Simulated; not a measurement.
# Gaps and decay in BP/AlN stacks

Aim: gap, minibands and decay constants of BP/AlN superlattices of several periods. The crystals are BP zinc blende(111) and AlN zinc blende(111), on a common net of side 3.217 Å (+0.0 % and +3.4 % against typed lattice constants near PBE's). Layer spacings come from each crystal relaxed along the normal on that net, and the joins take the mean spacing. The stacks are then relaxed. The first steps treat the bulk crystals alone. r2SCAN has lattice constants of its own, so the true strain differs.

Main program and level: unnamed code; r2SCAN DFT, plane waves, PAW files, in the first sound run; inputs show where later runs differ.

## 1. The starting structure

It takes space group F-43m (No. 216, cubic). Conventional cell: a = 4.550 Å, b = 4.550 Å, c = 4.550 Å, α = 90.00°, β = 90.00°, γ = 90.00°. Nearest to B lie 4 P at 1.97 Å. Nearest to P lie 4 B at 1.97 Å. Farther neighbours are not listed.

## 2. Relaxing along the normal, strain -0.0001, crystal BP zinc blende(111)

The crystal is held to the common net and relaxed along the normal.

input.yaml

```yaml
crystal:
  lattice:
    - [3.217, 0.0, 0.0]
    - [-1.6085, 2.786003724, 0.0]
    - [0.0, 0.0, 7.8814070448]
  atoms:
    - { symbol: B, position: [0.0, 0.0, 0.0] }
    - { symbol: P, position: [0.0, 0.0, 0.25] }
    - { symbol: B, position: [0.3333333333, 0.6666666667, 0.3333333333] }
    - { symbol: P, position: [0.3333333333, 0.6666666667, 0.5833333333] }
    - { symbol: B, position: [0.6666666667, 0.3333333333, 0.6666666667] }
    - { symbol: P, position: [0.6666666667, 0.3333333333, 0.9166666667] }
kpoints:
  mp_grid: { grid: [8, 8, 4] }
scf:
  occupations: { method: fixed }
  max_iter: 120
hamiltonian:
  xc: r2scan
output: {}
relax:
  f_tol: 0.01
  max_steps: 40
  cell: { fix: [a, b, angles] }
```

Command:

```console
> dft run input.yaml --threads 4 --pin off --max-ram 8192MiB --backend cpu --events-out ev --progress --plain --runs-dir out
```

Numbers of over 12 decimals in the logs are rounded to 6 here.

The log of the run:

```text
Engine: dft, aarch64-unknown-linux-gnu
Pseudopotentials: kind: paw
Pseudopotential: B, paw, valence charge 3, recommended cutoff 500 eV (meta_gga), B.paw
Pseudopotential: P, paw, valence charge 5, recommended cutoff 500 eV (meta_gga), P.paw
Functional definition: r2SCAN
  parameter k0 = 0.174
  parameter k1 = 0.065
  parameter a1 = 4.9479
  exchange = r2scan_x(k0 = k0, k1 = k1, a1 = a1)
  correlation = r2scan_c
Crystal: 6 atoms, lattice volume = 70.638 Å³
Basis set: ecut = 500 eV, 1811 PW (Γ), exchange–correlation on 96×96×240 points (64 copies of the dense FFT grid, shifted against one another)
Bands: 18, of which v1, the nominal top of the filled ones, is band 12 counted from 1 (11 counted from 0)
Symmetry: 18 space group operations
Space group: R3m (ITA 160), of the structure as read, at distance tolerance 4.1e-5 Å
k-points: 35 of 256 (time reversal used)
Non-local potential: B, projectors of the file, l = 0: 2, l = 1: 2, l = 2: 1
Non-local potential: P, projectors of the file, l = 0: 2, l = 1: 2, l = 2: 2
PAW form: soft (Blöchl's): semilocal exchange-correlation on the pseudo side does not see the compensation charge
PAW frozen core: B, regenerated for the run's functional (the file was generated under x = pbe(κ = 0.804, μ = 0.219515), c = pbe(β = 0.066725))
PAW frozen core: P, regenerated for the run's functional (the file was generated under x = pbe(κ = 0.804, μ = 0.219515), c = pbe(β = 0.066725))
PAW one-centre angular grid: B, 302 points (default); XC on 160 Gauss nodes
PAW one-centre angular grid: P, 302 points (default); XC on 160 Gauss nodes
Initial density: superposition of atomic densities (neutral atoms: chi_scale 0, normalization atom), corrected by the library's trained network
Initial wavefunctions: pseudopotential atomic-orbital guess
Functional: x = r2scan, c = r2scan; τ floored in thin density (d = 2e-4 eV/Å³)
SCF iter   1: F=—  HF=-2749.950243 eV  |F-HF|=—  |Δ(HF+E_count)|=         —  Δρ=4.40e-3  dr2=6.87e-3  dr2_τ=3.84e-1  ethr=1.77e-3  ⟨swp⟩=5.1  Hψ=3278  notcnv=0  defer=102
preconditioner: auto → none  [insulator: Δε(μ)=1.412 eV  Ē_g=11.418 eV  n_scr=10 (ndim 8)  ℏωp=21.6 eV  f_vac=0.000  ε∞_Penn≈4.6]
SCF iter   2: F=—  HF=-2750.056048 eV  |F-HF|=—  |Δ(HF+E_count)|=   1.06e-1  Δρ=2.91e-3  dr2=2.77e-3  dr2_τ=1.03e-4  ethr=2.86e-5  ⟨swp⟩=3.0  Hψ=1479  notcnv=0  defer=136
SCF iter   3: F=—  HF=-2750.056306 eV  |F-HF|=—  |Δ(HF+E_count)|=   2.58e-4  Δρ=8.43e-4  dr2=3.82e-4  dr2_τ=2.80e-5  ethr=1.15e-5  ⟨swp⟩=3.0  Hψ=1069  notcnv=0  defer=101
automatic band count: iteration 3 solves 17 bands in place of 18: the levels show a gap, and the empty bands left out lie too high to hold charge; the band table lists the bands solved (type scf.n_extra_bands for more)
SCF iter   4: F=—  HF=-2750.056287 eV  |F-HF|=—  |Δ(HF+E_count)|=   1.96e-5  Δρ=2.26e-4  dr2=1.84e-5  dr2_τ=1.03e-6  ethr=1.59e-6  ⟨swp⟩=2.4  Hψ=932  notcnv=0  defer=98
SCF iter   5: F=—  HF=-2750.056292 eV  |F-HF|=—  |Δ(HF+E_count)|=   4.89e-6  Δρ=2.96e-5  dr2=1.67e-7  dr2_τ=4.36e-8  ethr=7.67e-8  ⟨swp⟩=2.5  Hψ=990  notcnv=0  defer=95
SCF iter   6: F=-2750.056292 eV  HF=-2750.056292 eV  |F-HF|=3.00e-8  |Δ(HF+E_count)|=   2.75e-7  Δρ=1.35e-5  dr2=6.02e-8  dr2_τ=2.79e-9  ethr=4.17e-10  ⟨swp⟩=4.9  Hψ=2101  notcnv=0
SCF 1 converged in 6 iterations: F = -2750.056292 eV  dr2 = 6.02e-8
  greatest PAW one-centre occupation: 0.773 electrons in one spin orbital (limit 2), on the P atom at site 5 (counted from 0), in its partial waves of l = 0
relax step   1: F+E_penalty+E_count = -2750.05629183 eV  Δ(F+E_penalty+E_count) = +0.000e0 eV  max|allowed force component| = 7.834e-5 eV/Å  Δτ_max = 0.0000 Å  P = -1.454 GPa  Ω = 70.638 Å³  fix = [a, b, alpha, beta, gamma]  reactions: a -1.410, b -1.410 GPa  (6 SCF iters, dr2 threshold 1.00e-7 eV, accepted)
Crystal: 6 atoms, lattice volume = 70.398 Å³
Initial density: handed on by an earlier stage of this run
Initial wavefunctions: those handed on with the density
iter 1 solved again at ethr=1.51e-6 eV; its pass at ethr=3.10e-3 eV (dr2=3.62e-4 eV) is discarded
SCF iter   1: F=—  HF=-2750.057363 eV  |F-HF|=—  |Δ(HF+E_count)|=         —  Δρ=6.42e-4  dr2=3.51e-4  dr2_τ=7.41e-5  ethr=1.51e-6  ⟨swp⟩=3.1  Hψ=2928  notcnv=0  defer=32
automatic band count: iteration 1 solves 15 bands in place of 18: the levels show a gap, and the empty bands left out lie too high to hold charge; the band table lists the bands solved (type scf.n_extra_bands for more)
preconditioner: auto → none  [insulator: Δε(μ)=1.420 eV  Ē_g=10.423 eV  n_scr=10 (ndim 8)  ℏωp=21.7 eV  f_vac=0.000  ε∞_Penn≈5.3]
SCF iter   2: F=—  HF=-2750.057437 eV  |F-HF|=—  |Δ(HF+E_count)|=   7.34e-5  Δρ=2.07e-4  dr2=2.67e-5  dr2_τ=1.93e-6  ethr=1.46e-6  ⟨swp⟩=2.1  Hψ=892  notcnv=0  defer=32
SCF iter   3: F=—  HF=-2750.057437 eV  |F-HF|=—  |Δ(HF+E_count)|=   9.64e-8  Δρ=6.48e-5  dr2=1.81e-6  dr2_τ=1.29e-7  ethr=1.11e-7  ⟨swp⟩=2.5  Hψ=935  notcnv=0  defer=32
SCF iter   4: F=-2750.057438 eV  HF=-2750.057437 eV  |F-HF|=6.31e-8  |Δ(HF+E_count)|=   7.74e-7  Δρ=1.52e-5  dr2=6.22e-8  dr2_τ=2.46e-9  ethr=2.50e-9  ⟨swp⟩=5.0  Hψ=2096  notcnv=0
SCF 2 converged in 4 iterations: F = -2750.057438 eV  dr2 = 6.22e-8
relax step   2: F+E_penalty+E_count = -2750.05743753 eV  Δ(F+E_penalty+E_count) = -1.146e-3 eV  max|allowed force component| = 3.832e-2 eV/Å  Δτ_max = 0.0017 Å  P = -0.891 GPa  Ω = 70.398 Å³  energy of the carried Pulay correction = +3.003e-5 eV  fix = [a, b, alpha, beta, gamma]  reactions: a -1.238, b -1.238 GPa  (4 SCF iters, dr2 threshold 6.00e-7 eV, accepted)
Crystal: 6 atoms, lattice volume = 70.395 Å³
iter 1 solved again at ethr=9.80e-9 eV; its pass at ethr=3.10e-3 eV (dr2=2.35e-6 eV) is discarded
SCF iter   1: F=—  HF=-2750.057521 eV  |F-HF|=—  |Δ(HF+E_count)|=         —  Δρ=7.72e-5  dr2=2.68e-6  dr2_τ=2.42e-6  ethr=9.80e-9  ⟨swp⟩=2.8  Hψ=3028  notcnv=0  defer=31
automatic band count: iteration 1 solves 15 bands in place of 18: the levels show a gap, and the empty bands left out lie too high to hold charge; the band table lists the bands solved (type scf.n_extra_bands for more)
preconditioner: auto → none  [insulator: Δε(μ)=1.424 eV  Ē_g=10.422 eV  n_scr=10 (ndim 8)  ℏωp=21.7 eV  f_vac=0.000  ε∞_Penn≈5.3]
SCF iter   2: F=—  HF=-2750.057522 eV  |F-HF|=—  |Δ(HF+E_count)|=   9.13e-7  Δρ=3.64e-5  dr2=4.77e-7  dr2_τ=7.23e-9  ethr=9.80e-9  ⟨swp⟩=2.5  Hψ=941  notcnv=0  defer=29
SCF iter   3: F=-2750.057522 eV  HF=-2750.057522 eV  |F-HF|=2.64e-9  |Δ(HF+E_count)|=   6.84e-8  Δρ=4.67e-6  dr2=7.44e-9  dr2_τ=4.89e-10  ethr=4.04e-10  ⟨swp⟩=5.0  Hψ=2176  notcnv=0
SCF 3 converged in 3 iterations: F = -2750.057522 eV  dr2 = 7.44e-9
relax step   3: F+E_penalty+E_count = -2750.05752240 eV  Δ(F+E_penalty+E_count) = -8.487e-5 eV  max|allowed force component| = 1.959e-2 eV/Å  Δτ_max = 0.0005 Å  P = -0.885 GPa  Ω = 70.395 Å³  energy of the carried Pulay correction = +3.036e-5 eV  fix = [a, b, alpha, beta, gamma]  reactions: a -1.262, b -1.262 GPa  (3 SCF iters, dr2 threshold 9.70e-8 eV, accepted)
[...]
relax step   4: F+E_penalty+E_count = -2750.05755521 eV  Δ(F+E_penalty+E_count) = -3.280e-5 eV  max|allowed force component| = 2.408e-3 eV/Å  Δτ_max = 0.0004 Å  P = -0.863 GPa  Ω = 70.386 Å³  energy of the carried Pulay correction = +3.151e-5 eV  fix = [a, b, alpha, beta, gamma]  reactions: a -1.281, b -1.281 GPa  (3 SCF iters, dr2 threshold 4.25e-8 eV, accepted)
Initial wavefunctions: pseudopotential atomic-orbital guess (no wavefunctions were taken with the density)
iter 1 solved again at ethr=2.89e-7 eV; its pass at ethr=3.10e-3 eV (dr2=6.93e-5 eV) is discarded
SCF iter   1: F=—  HF=-2750.057523 eV  |F-HF|=—  |Δ(HF+E_count)|=         —  Δρ=8.38e-6  dr2=2.90e-8  dr2_τ=5.04e-9  ethr=2.89e-7  ⟨swp⟩=3.2  Hψ=5030  notcnv=0  defer=137
eigensolver tolerance schedule: the retry pair's looser diagonalisation over-reported the residual by 2387.21 of it (diagonalisation noise at 0.29 of the residual, at the tolerance the schedule requests for it); recorded, not acted on — ethr = c·dr2/N_el stays at c = 1.0e-1
preconditioner: auto → none  [insulator: Δε(μ)=1.431 eV  Ē_g=11.433 eV  n_scr=10 (ndim 8)  ℏωp=21.7 eV  f_vac=0.000  ε∞_Penn≈4.6]
SCF iter   2: F=—  HF=-2750.057523 eV  |F-HF|=—  |Δ(HF+E_count)|=   4.81e-7  Δρ=3.99e-6  dr2=4.66e-9  dr2_τ=5.98e-10  ethr=1.21e-10  ⟨swp⟩=3.0  Hψ=1166  notcnv=0  defer=125
SCF iter   3: F=—  HF=-2750.057523 eV  |F-HF|=—  |Δ(HF+E_count)|=   3.69e-9  Δρ=1.94e-6  dr2=1.01e-9  dr2_τ=9.89e-11  ethr=1.94e-11  ⟨swp⟩=2.8  Hψ=1020  notcnv=0  defer=125
SCF iter   4: F=-2750.057523 eV  HF=-2750.057523 eV  |F-HF|=6.37e-12  |Δ(HF+E_count)|=   1.22e-9  Δρ=1.22e-7  dr2=1.07e-11  dr2_τ=2.81e-12  ethr=1.00e-12  ⟨swp⟩=3.9  Hψ=2693  notcnv=0
SCF 5 converged in 4 iterations: F = -2750.057523 eV  dr2 = 1.07e-11
relax step   5: F+E_penalty+E_count = -2750.05752279 eV  Δ(F+E_penalty+E_count) = +3.242e-5 eV  max|allowed force component| = 2.414e-3 eV/Å  Δτ_max = 0.0000 Å  P = -0.863 GPa  Ω = 70.386 Å³  fix = [a, b, alpha, beta, gamma]  reactions: a -1.280, b -1.280 GPa  stress off target by 2.71e-2 GPa on what of the cell is left free  SCF on the basis re-selected at this cell (its energy is not comparable with the rows above)  (4 SCF iters)
basis re-selected at this cell: Δ(F+E_penalty+E_count) = +3.242e-5 eV, ΔP = +0.000 GPa vs the last step (what re-selecting the basis moved, of the pressure what is left beyond the Pulay correction that the steps carried, after the strain that the cell walked since its last selection, with what the two solves' SCF thresholds leave and, on support functions, any second-order correction that the steps lacked; it is no m [...]
SCF converged after 4 iterations
Free energy (F): -2750.057523 eV
Harris-Foulkes:  -2750.057523 eV  (|F-HF|=6.37e-12)
Internal energy: -2750.057523 eV  (E = F + TS)
E sigma→0 (E₀):  -2750.057523 eV
Fermi energy:    9.197275 eV
--- Per-component energies (eV) ---
  E_band       = 56.271271
  E_kinetic    = 363.691285
  E_local      = -201.339440  (includes V_loc(G=0)·N_el)
  E_nonlocal   = 132.382981
  E_hartree    = 51.303752
  E_xc         = -273.040613
  E_vxc        = -324.026890  (∫ρ·V_xc dr)
  E_paw        = -1967.455621  (= ΣΔE_a)
  E_vpaw       = -31.829372  (= ΣTr[D̂ρ^β])
  E_aug_tail   = -0.000003  (compensation charges beyond the density's cutoff)
  E_vtau       = 14.785212  (kinetic-family band-sum trace: ∫τ·v_τ [+ j·A + Jᵃ·Aᵃ] dr)
  E_ewald      = -855.272011
  E_core_change = -0.327853  (= ΣΔE_core)
  E_smearing   = -0.000000  (= −TS)
  E_closure    = 0.000000  (closes the sum)
  Σ components = -2750.057523   (vs F -2750.057523, Δ=0.00e0)
--- Forces (eV/Å), atoms counted from 1 ---
  atom   1  B     -0.00000000    -0.00000000     0.00241767
  atom   2  P      0.00000000     0.00000000    -0.00241094
  atom   3  B      0.00000000    -0.00000000     0.00241767
  atom   4  P     -0.00000000     0.00000000    -0.00241094
  atom   5  B     -0.00000000    -0.00000000     0.00241767
  atom   6  P      0.00000000     0.00000000    -0.00241094
  max |Σ_I F_I| component: 2.02e-5 eV/Å
--- Stress (GPa, compression-positive) ---
       -1.280262       0.000000       0.000000
        0.000000      -1.280262       0.000000
        0.000000       0.000000      -0.027066
  P = ⅓ Tr σ = -0.8625 GPa (-8.625 kbar)
--- Relaxed structure (4 steps of the walk, 4 accepted, 1 SCFs on fresh bases) ---
  F+E_penalty+E_count = -2750.05752279 eV   max|allowed force component| = 2.414e-3 eV/Å   (the final SCF, on the basis selected at the relaxed cell)
  cell:  # Å, volume = 70.3857 Å³
    - [3.217000, 0, 0]
    - [-1.608500, 2.786004, 0]
    - [0, 0, 7.853292]
  atoms:
    - { symbol: B, position: [0, 0, -9.854240791530492e-5] }
    - { symbol: P, position: [0, 0, 0.250099] }
    - { symbol: B, position: [0.333333, 0.666667, 0.333235] }
    - { symbol: P, position: [0.333333, 0.666667, 0.583432] }
    - { symbol: B, position: [0.666667, 0.333333, 0.666568] }
    - { symbol: P, position: [0.666667, 0.333333, 0.916765] }
```

Wall time 7.4 s (4 threads of Arm Neoverse V2, shared host); peak memory 0.46 GiB.

The steps of the relaxation:

| step | energy less that of the first step (eV) | largest force component (eV/Å) | pressure (GPa) | volume (Å³) |
| --- | --- | --- | --- | --- |
| 1 | 0.0000 | 0.0001 | -1.45 | 70.64 |
| 2 | -0.0011 | 0.0383 | -0.89 | 70.40 |
| 3 | -0.0012 | 0.0196 | -0.88 | 70.39 |
| 4 | -0.0013 | 0.0024 | -0.86 | 70.39 |
| 5* | -0.0012 | 0.0024 | -0.86 | 70.39 |

Relaxation steps marked * repeat the geometry before them on a plane-wave basis chosen anew for their cell, so energy and pressure can jump there.

Forces are held to the 18 operations that the run works with; a distortion that breaks them can't arise in this run.

| cell as run | before | after | change |
| --- | --- | --- | --- |
| a (Å) | 3.217 | 3.217 | +0.0 % |
| b (Å) | 3.217 | 3.217 | +0.0 % |
| c (Å) | 7.881 | 7.853 | -0.4 % |
| volume (Å³/atom) | 11.77 | 11.73 | -0.4 % |

Final coordinates:

```cif
data_structure
_symmetry_space_group_name_H-M 'P 1'
_symmetry_Int_Tables_number 1
_cell_length_a 3.2170
_cell_length_b 3.2170
_cell_length_c 7.8533
_cell_angle_alpha 90.000
_cell_angle_beta 90.000
_cell_angle_gamma 120.000
_cell_volume 70.39
loop_
_atom_site_label
_atom_site_type_symbol
_atom_site_fract_x
_atom_site_fract_y
_atom_site_fract_z
_atom_site_occupancy
B1 B 0.00000 0.00000 0.99990 1
P2 P 0.00000 0.00000 0.25010 1
B3 B 0.33333 0.66667 0.33323 1
P4 P 0.33333 0.66667 0.58343 1
B5 B 0.66667 0.33333 0.66657 1
P6 P 0.66667 0.33333 0.91677 1
```

Numbers from this step:

- free energy: -2750.0575 eV
- Fermi energy: 9.197 eV
- pressure: -0.8625 GPa

The relaxation ends with a largest force component of 0.0024 eV/Å.

## 3. Band edges, strain -0.0001, crystal BP zinc blende(111)

The band edges of this cell are searched, off the mesh as well.

input.yaml

```yaml
crystal:
  lattice:
    - [3.217, 0.0, 0.0]
    - [-1.6085, 2.786003724, 0.0]
    - [0.0, 0.0, 7.8532915489]
  atoms:
    - { symbol: B, position: [0.0, 0.0, -9.85424e-05] }
    - { symbol: P, position: [0.0, 0.0, 0.2500985424] }
    - { symbol: B, position: [0.3333333333, 0.6666666667, 0.3332347909] }
    - { symbol: P, position: [0.3333333333, 0.6666666667, 0.5834318757] }
    - { symbol: B, position: [0.6666666667, 0.3333333333, 0.6665681243] }
    - { symbol: P, position: [0.6666666667, 0.3333333333, 0.9167652091] }
kpoints:
  mp_grid: { grid: [12, 12, 4] }
  band_path: { path: [VBM, CBM], npoints: 24 }
scf:
  occupations: { method: fixed }
  max_iter: 120
hamiltonian:
  xc: r2scan
output:
  eigenvalues: true
checkpoint:
  write: BP.run
  compress: false
  write_wavefunctions: false
```

The log of the run:

```text
[...]
Crystal: 6 atoms, lattice volume = 70.386 Å³
Basis set: ecut = 500 eV, 1811 PW (Γ), exchange–correlation on 96×96×240 points (64 copies of the dense FFT grid, shifted against one another)
Bands: 18, of which v1, the nominal top of the filled ones, is band 12 counted from 1 (11 counted from 0)
Symmetry: 18 space group operations
[...]
k-points: 69 of 576 (time reversal used)
[...]
SCF iter   1: F=—  HF=-2749.953944 eV  |F-HF|=—  |Δ(HF+E_count)|=         —  Δρ=4.39e-3  dr2=6.81e-3  dr2_τ=3.88e-1  ethr=1.77e-3  ⟨swp⟩=5.2  Hψ=6482  notcnv=0  defer=192
[...]
SCF iter   6: F=-2750.060567 eV  HF=-2750.060567 eV  |F-HF|=2.63e-8  |Δ(HF+E_count)|=   3.27e-7  Δρ=1.35e-5  dr2=6.17e-8  dr2_τ=2.74e-9  ethr=4.17e-10  ⟨swp⟩=9.9  Hψ=6383  notcnv=0
SCF 1 converged in 6 iterations: F = -2750.060567 eV  dr2 = 6.17e-8
[...]
NSCF: frozen V_eff on 34 k-points
[...]
SCF converged after 6 iterations
Free energy (F): -2750.060567 eV
[...]
Internal energy: -2750.060567 eV  (E = F + TS)
E sigma→0 (E₀):  -2750.060567 eV
Fermi energy:    9.196646 eV
[...]
--- Band table (eV; the first three rows and the last of 69) ---
  k-point 0: bands = [... 8 lower, 7.5948, 9.1662, 9.1662, 9.1966, 12.7513, 12.7513, 12.8080, 13.3274, ... 2 higher]
  k-point 1: bands = [... 8 lower, 7.9701, 8.1918, 8.9366, 8.9366, 13.0687, 13.0687, 13.1761, 13.2357, ... 2 higher]
  k-point 2: bands = [... 8 lower, 8.4534, 8.4534, 8.4534, 8.4534, 13.2021, 13.4578, 13.4578, 13.7210, ... 2 higher]
  k-point 68: bands = [... 8 lower, 3.4226, 5.0136, 5.0136, 5.0136, 14.0726, 14.0726, 14.0726, 15.2531, ... 2 higher]
```

Elapsed: 11 s, on 4 threads; peak memory 0.47 GiB; 42 s of CPU time.

Numbers from this step:

| Quantity | Value |
| --- | --- |
| free energy | -2750.0606 eV |
| gap on the k-mesh | 1.449 eV |
| gap on path | 1.397 eV, by band count; negative where bands overlap |
| edge places on path | 0, 0.9439 1/A along the path |

Electronic bands along the path, in eV, zero at the Fermi level (highest filled level under fixed occupations); v1 is the highest filled band, c1 the lowest empty one:

| point | v4 | v3 | v2 | v1 | c1 | c2 | c3 | c4 |
| --- | --- | --- | --- | --- | --- | --- | --- | --- |
| VBM | -1.60 | -0.03 | -0.03 | 0.00 | 3.55 | 3.55 | 3.61 | 4.13 |
| halfway | -3.11 | -2.07 | -1.20 | -0.79 | 2.83 | 4.14 | 4.18 | 4.71 |
| CBM | -4.16 | -3.14 | -2.17 | -2.14 | 1.40 | 2.44 | 3.02 | 4.17 |

The searched edges give 1.40 eV, under the 1.45 eV of the mesh, which misses an edge.

(Continued in part 2 of 5.)

[Logs are printed without paths, hosts, clocks, repeated set-up lines and the standing remarks that a program may print on its own settings, such as how far it seeks lower states.]

[Hosts, paths, dates, database ids (printed as entryN), source tags and the programs' standing remarks are cut or masked in the printed files.]
